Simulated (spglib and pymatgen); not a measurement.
Film: Nd(MnAl2)4, I4/mmm (No. 139), a = b = 8.8832 Å, c = 5.1959 Å, α = β = γ = 90.00°.

Substrate: AlN, P6₃mc (No. 186), a = b = 3.1286 Å, c = 5.0170 Å, α = β = 90.00°, γ = 120.00°; face (110).

Problem. How well do low-index faces of Nd(MnAl2)4 match AlN (110)? Give a small common cell within about 3 % in length and 1 % in angle.

Solution. This is not unique; one that fits is lattice matching after Zur and McGill, cells up to 250 Å², about 3 % in length and 1 % in angle, strain as put on the film; geometry alone, chemistry at the interface ignored.

```csv
film face,film meshes,substrate meshes,area (Å²),side 1 (Å),side 2 (Å),angle (°),strain 1 (%),strain 2 (%)
(001),none,–,–,–,–,–,–,–
(100),none,–,–,–,–,–,–,–
(110),5,6,163.1,10.03,16.26,90.0,+0.2,-0.3
(101),5,8,217.5,10.03,22.25,77.0,-2.5,-2.4
```

AlN: Coordinates from mp-661 of the Materials Project (computed, not measured).

Coordinates from mp-1104134 of the Materials Project (computed, not measured). By spglib and pymatgen, symprec 0.01 Å.
